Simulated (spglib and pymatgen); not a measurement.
Ba2YFe3O8: tetragonal, a = 3.9685 Å, b = 3.9685 Å, c = 12.0930 Å, α = 90.00°, β = 90.00°, γ = 90.00°.

Compute d for (101) and (1 3 -2) and their interplanar angle.

d(101) = 3.771 Å, d(1 3 -2) = 1.229 Å, angle between normals 76.7°; both lie in the zone [-1 1 1].

Compute d for (331) and (-1 2 2) and their interplanar angle.

d(331) = 0.933 Å, d(-1 2 2) = 1.703 Å, angle between normals 71.1°; both lie in the zone [4 -7 9].

Give the spacings of the planes (0 -1 2) and (3 -2 -1) and the angle between them.

d(0 -1 2) = 3.318 Å, d(3 -2 -1) = 1.096 Å, angle between normals 65.7°; both lie in the zone [563].

Structure: Materials Project mp-558860, relaxed with DFT. Analysis: spglib and pymatgen, 0.01 Å.
